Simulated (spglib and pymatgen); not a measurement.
```cif
data_PPd5Sn
_chemical_formula_sum 'Sn1 P1 Pd5'
_space_group_name_H-M_alt 'P4/mmm'
_space_group_IT_number 123
_space_group_name_Hall '-P 4 2'
_cell_length_a 3.95998
_cell_length_b 3.95998
_cell_length_c 6.98899
_cell_angle_alpha 90.000
_cell_angle_beta 90.000
_cell_angle_gamma 90.000
loop_
_atom_site_label
_atom_site_type_symbol
_atom_site_symmetry_multiplicity
_atom_site_Wyckoff_symbol
_atom_site_fract_x
_atom_site_fract_y
_atom_site_fract_z
_atom_site_occupancy
Sn1 Sn 1 c 0.50000 0.50000 0.00000 1
P1 P 1 b 0.00000 0.00000 0.50000 1
Pd1 Pd 4 i 0.00000 0.50000 0.29928 1
Pd2 Pd 1 a 0.00000 0.00000 0.00000 1
```

Question: Compute the powder pattern for Co Kα radiation (λ = 1.79026 Å).

Answer: Simulated powder pattern, Co Kα, λ = 1.79026 Å (kinematic, ideal powder, no thermal factors, no anomalous dispersion; the 30 strongest lines at most, above 1 %, up to 2θ = 90°):

| 2θ (°) | d (Å) | I/Imax (%) | hkl |
|---|---|---|---|
| 14.72 | 6.989 | 4.7 | (001) |
| 29.68 | 3.494 | 2.5 | (002) |
| 30.12 | 3.445 | 1.5 | (101) |
| 37.29 | 2.800 | 9.0 | (110) |
| 40.29 | 2.599 | 49 | (111) |
| 45.19 | 2.330 | 24 | (003) |
| 48.36 | 2.185 | 100 | (112) |
| 53.76 | 1.980 | 47 | (200) |
| 59.98 | 1.791 | 3.1 | (113) |
| 61.64 | 1.747 | 5.1 | (004) |
| 62.61 | 1.723 | 1.1 | (202) |
| 72.78 | 1.509 | 23 | (203) |
| 74.29 | 1.482 | 1.0 | (114) |
| 79.49 | 1.400 | 15 | (220) |
| 86.20 | 1.310 | 8.2 | (204) |

The structure is the DFT-relaxed one (GGA, GGA+U or r2SCAN) of Materials Project entry mp-1025296. Analysis: spglib and pymatgen, 0.01 Å.
